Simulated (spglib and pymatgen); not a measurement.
YGeRh2 in P6₃/mmc

Space group P6₃/mmc (No. 194); a = b = 5.544 Å, c = 15.495 Å, α = β = 90.00°, γ = 120.00°

| atom | site | symmetry | x | y | z |
|---|---|---|---|---|---|
| Y | 4f | 3m. | 0.6667 | 0.3333 | 0.0382 |
| Y | 2d | -6m2 | 0.6667 | 0.3333 | 0.2500 |
| Ge | 2b | -6m2 | 0.0000 | 0.0000 | 0.2500 |
| Ge | 2c | -6m2 | 0.3333 | 0.6667 | 0.2500 |
| Ge | 2a | -3m. | 0.0000 | 0.0000 | 0.0000 |
| Rh | 12k | .m. | 0.1677 | 0.3355 | 0.1282 |

Question: Decompose the zone-centre vibrations into irreducible representations and say which are IR or Raman active.

Answer: Point group 6/mmm, 24 atoms in the primitive cell, 72 modes. Γ = 3A1g + A2g + 6B1g + B2g + 4E1g + 7E2g + A1u + 7A2u + B1u + 4B2u + 8E1u + 5E2u. Acoustic: A2u + E1u. IR active: 6A2u + 7E1u. Raman active: 3A1g + 4E1g + 7E2g. Silent: A2g + 6B1g + B2g + A1u + B1u + 4B2u + 5E2u. (Labels as in phonopy's character tables, standard setting.)

The structure is the DFT-relaxed one (GGA, GGA+U or r2SCAN) of Materials Project entry mp-1207662. By spglib and pymatgen, symprec 0.01 Å.
